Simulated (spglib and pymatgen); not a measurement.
**Sr(B2Pt3)2 in P-3m1**

Space group P-3m1 (No. 164); a = b = 6.1668 Å, c = 5.2729 Å, α = β = 90.00°, γ = 120.00°

```csv
atom,site,symmetry,x,y,z
Sr,1b,-3m.,0.0000,0.0000,0.5000
B,2d,3m.,0.3333,0.6667,0.4234
B,2d,3m.,0.3333,0.6667,0.0745
Pt,6i,.m.,0.5182,0.0364,0.2492
```

In the conventional cell, repeated periodically, the Pt atom at (0.5182, 0.0364, 0.2492) of the first cell is replaced by Sc; no atom relaxes.

### Question
What space group results, and how do the sites split?

### Answer
Monoclinic, point group m (order 2, from 12), Pearson symbol mS22. (No energy is implied.) Sites in one of the equivalent settings:

Space group Cm (No. 8); a = 10.6811 Å, b = 6.1668 Å, c = 5.2729 Å, α = β = γ = 90.00°

```json
[
 {"atom": "Sr", "site": "2a", "symmetry": "m", "x": "0.5000", "y": "0.5000", "z": "0.5000"},
 {"atom": "B", "site": "2a", "symmetry": "m", "x": "0.3333", "y": "0.0000", "z": "0.4234"},
 {"atom": "B", "site": "2a", "symmetry": "m", "x": "0.1667", "y": "0.5000", "z": "0.5766"},
 {"atom": "B", "site": "2a", "symmetry": "m", "x": "0.1667", "y": "0.5000", "z": "0.9255"},
 {"atom": "B", "site": "2a", "symmetry": "m", "x": "0.3333", "y": "0.0000", "z": "0.0745"},
 {"atom": "Pt", "site": "4b", "symmetry": "1", "x": "0.2409", "y": "0.2773", "z": "0.2492"},
 {"atom": "Pt", "site": "4b", "symmetry": "1", "x": "0.2591", "y": "0.2227", "z": "0.7508"},
 {"atom": "Sc", "site": "2a", "symmetry": "m", "x": "0.0182", "y": "0.5000", "z": "0.2492"},
 {"atom": "Pt", "site": "2a", "symmetry": "m", "x": "0.4818", "y": "0.0000", "z": "0.7508"}
]
```

Structure: Materials Project mp-1218890, relaxed with DFT. (spglib and pymatgen; tolerance 0.01 Å.)
